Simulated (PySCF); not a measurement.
Gas-phase reaction: GaH3 + HCl → GaH2Cl + H2

Energies from PySCF, thermal terms from the rigid-rotor harmonic-oscillator model, ideal gas at 1 bar. † marks an energy on the PBE0/def2-TZVP geometry and frequencies; other levels use their own. CCSD(T) freezes the core. 6-31G* has spherical d functions here. All species are closed-shell singlets. B3LYP is the form with VWN-RPA correlation. Ga: all electrons, no relativistic terms. GaH3, GaH2Cl: computed as isolated molecules; such fragments, hydroxides, amides, oligomers or adducts are transient or little studied in the gas. CCSD(T) isn't extrapolated to the basis-set limit.

M06-2X/def2-TZVP† gives ΔH°(298 K) = -135 kJ.

Question: What do CCSD(T)/def2-TZVPP†, PBE0/def2-TZVP, B3LYP/6-31G* give?

Answer: CCSD(T)/def2-TZVPP†: -112 kJ; PBE0/def2-TZVP: -115 kJ; B3LYP/6-31G*: -124 kJ. For scale, ΔH°(298 K) is -135 kJ at this level, -116 kJ at ωB97M-V/def2-TZVP†, and runs from -157 to -111 kJ over the 20 levels computed.
